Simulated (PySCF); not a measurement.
Gas-phase reaction: Al(CH3)Cl2 + 2 C3H7 (n-propyl) = AlH(CH3)2 + C3H6 (cyclic) + 2 CH2Cl

Computed with PySCF and rigid-rotor harmonic-oscillator thermochemistry at 1 bar. † marks an energy on the PBE0/def2-TZVP geometry and frequencies; other levels use their own. MP2 and CCSD(T) freeze the core. 6-31G* has spherical d functions here. Open shells (unrestricted): C3H7 (n-propyl) (multiplicity 2), CH2Cl (multiplicity 2); the rest are closed-shell singlets. B3LYP is the form with VWN-RPA correlation. No R ln 2 is added for the mirror-image form of C3H7 (n-propyl). Methyl groups turn as free rotors in Al(CH3)Cl2, AlH(CH3)2. Al(CH3)Cl2, AlH(CH3)2, CH2Cl: computed as isolated molecules; such fragments, hydroxides, amides, oligomers or adducts are transient or little studied in the gas. MP2 isn't extrapolated to the basis-set limit; its ΔH°(298 K) is 546.1 kJ in def2-SVP and 521.8 kJ in def2-TZVPP. CCSD(T) isn't extrapolated to the basis-set limit. The harmonic model lacks anharmonicity and excited electronic states, which grow with temperature; levels with a mode under 35 cm⁻¹ are left out. Internal rotation in C3H7 (n-propyl) is treated as a harmonic vibration of one conformer, which makes the entropy rough. Warning, point group unlike the PBE0 one: CH2Cl (B3LYP/6-31G*).

```
level              ΔE electronic, kJ  ΔH°(298 K), kJ  ΔS°(298 K), J/K  ΔG°(600 K), kJ
-----------------  -----------------  --------------  ---------------  --------------
B3LYP/6-31G*                     534             507              151             416
B3LYP/def2-TZVP†                 519             492              130             414
CCSD(T)/def2-SVP†                563             537              130             459
M06-2X/def2-TZVP†                533             506              130             428
MP2/def2-SVP†                    573             546              130             468
PBE0/def2-QZVP†                  522             496              130             418
PBE0/def2-TZVP                   524             498              130             420
```
ΔH° is lowest at B3LYP/def2-TZVP† and highest at MP2/def2-SVP†. No reference value is set beside these.
